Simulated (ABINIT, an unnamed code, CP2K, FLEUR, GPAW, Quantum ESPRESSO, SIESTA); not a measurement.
## Code comparison for Li₂Cu₃Ge (P1, 6 atoms in the cell)

Self-consistent single point, at a second geometry (lattice scaled by 0.98). First geometry:

```
CELL_PARAMETERS angstrom
      2.48373     1.43398     3.94919
     -2.48373     1.43398     3.94919
      0.00000    -2.86796     3.94919
ATOMIC_POSITIONS crystal
  Li 0.63396 0.62056 0.63281
  Li 0.37594 0.36832 0.37588
  Cu 0.99487 0.50369 0.00760
  Cu 0.98554 0.01702 0.49361
  Cu 0.52192 0.98895 0.98950
  Ge 0.98777 0.00147 0.00061
```

Shared settings, as the unnamed code writes them: kpoints.mp_grid.grid = 4 4 4; scf.occupations.method = gaussian; scf.occupations.width = 0.0073 Ry. Potentials and cutoffs stand in the table.

```tsv
code	model	ΔF from the first geometry (meV/atom)	pressure (GPa)	largest force (eV/Å)	cutoff
GPAW	LDA (Perdew-Wang 92), GPAW PAW datasets LDA (gpaw-data 1.0.1)	-8.8	0.48	1.647	800 eV
Quantum ESPRESSO	LDA (PZ), GBRV 1.5 ultrasoft (LDA) pseudopotentials	-12.6	-0.54	1.616	50 Ry
CP2K	LDA (Pade form), GPW, DZVP-MOLOPT-SR-GTH basis, GTH-PADE potentials (GTH_POTENTIALS)	-7.0	1.28	1.644	grid 600 Ry
unnamed code	LDA (PW92), PAW files made with PBE	-13.7	-0.17	1.586	30.9 Ry
ABINIT	LDA (PW92), PAW (JTH v2.0 LDA PAW)	-12.9	-0.23	1.608	30 Ha
FLEUR	LDA (Perdew-Zunger), all-electron FLAPW (FLEUR), scalar-relativistic valence	–	–	1.644	Kmax 3.9 1/bohr
SIESTA	LDA PW92, numerical atomic orbitals DZP, PseudoDojo LDA standard norm-conserving potentials (rewritten from UPF to PSML)	-14.1	0.11	1.779	grid 400 Ry
```

For Quantum ESPRESSO (by 0.6 GPa) the energy change implies a higher mean pressure, against the two pressures, than for the other programs: a sign of finite-basis (Pulay) stress.

Size of the force on each atom (eV/Å): Sizes of forces hide their directions.

```
code                Li1    Li2    Cu3    Cu4    Cu5    Ge6
----------------  -----  -----  -----  -----  -----  -----
GPAW              0.140  0.089  0.737  0.602  1.647  1.175
Quantum ESPRESSO  0.134  0.087  0.725  0.596  1.616  1.143
CP2K              0.144  0.087  0.738  0.613  1.644  1.131
unnamed           0.132  0.086  0.709  0.583  1.586  1.131
ABINIT            0.134  0.087  0.721  0.590  1.608  1.146
FLEUR             0.132  0.085  0.733  0.595  1.644  1.162
SIESTA            0.173  0.110  0.810  0.624  1.779  1.451
```

A dash marks a value that a program does not give, or that is left out as unsure.

On the unnamed code's run: spin polarisation is off.

The spread over the programs that give each value: ΔF from the first geometry within 7.1 meV/atom; pressure within 1.82 GPa; largest force within 0.193 eV/Å.

CP2K and SIESTA use small atom-centred bases, whose incompleteness enters pressures, forces and empty levels differently from a plane-wave cutoff. FLEUR treats all electrons, but the usual bases taken here (sphere radii, linearisation, local orbitals, empty states) were not tested for convergence, so the values are no reference for the others. The unnamed code's pressure is given at a fixed set of plane waves, as the other plane-wave codes print theirs; with its correction for the finite basis it is -0.11 GPa. The same LDA comes in different parametrisations, which differ slightly. In the pressure, CP2K (by 1.48) lies more than 1 GPa from the median of the plane-wave programs. In the force vectors, SIESTA (by 0.310) lies more than 0.08 eV/Å from the median of the plane-wave programs.

The starting cell comes from a database of computed structures (which also holds hypothetical and non-ambient phases and stackings), without a prior relaxation at this level. Its atoms were displaced at random from the sites of space group no. 166. For this run, on top of that: lattice scaled by 0.98.

Keys are those of the unnamed code.
